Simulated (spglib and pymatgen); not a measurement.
```
CELL_PARAMETERS angstrom
      5.02304     0.00000     0.00000
     -2.51152     4.35008     0.00000
      0.00000     0.00000     7.67525
ATOMIC_POSITIONS crystal
  Zr 0.00000 0.00000 0.00000
  Co 0.00000 0.50000 0.74981
  Co 0.00000 0.50000 0.25019
  Co 0.50000 0.00000 0.74981
  Co 0.50000 0.00000 0.25019
  Co 0.50000 0.50000 0.74981
  Co 0.50000 0.50000 0.25019
  Ge 0.66667 0.33333 0.50000
  Ge 0.33333 0.66667 0.50000
  Ge 0.00000 0.00000 0.34010
  Ge 0.00000 0.00000 0.65990
  Ge 0.33333 0.66667 0.00000
  Ge 0.66667 0.33333 0.00000
```

Problem. Give the reciprocal lattice vectors (with 2π) and the volume of the Brillouin zone.

Solution. rows in 1/Å:
```
1.2509  0.7222  0.0000
0.0000  1.4444  0.0000
0.0000  0.0000  0.8186
```

Zone volume 1.479 Å⁻³.

Problem. How many irreducible k-points remain of a Γ-centred 12×12×6 mesh, with time reversal?

Solution. 76 of 864.

Coordinates from mp-10359 of the Materials Project (computed, not measured). (spglib and pymatgen; tolerance 0.01 Å.)
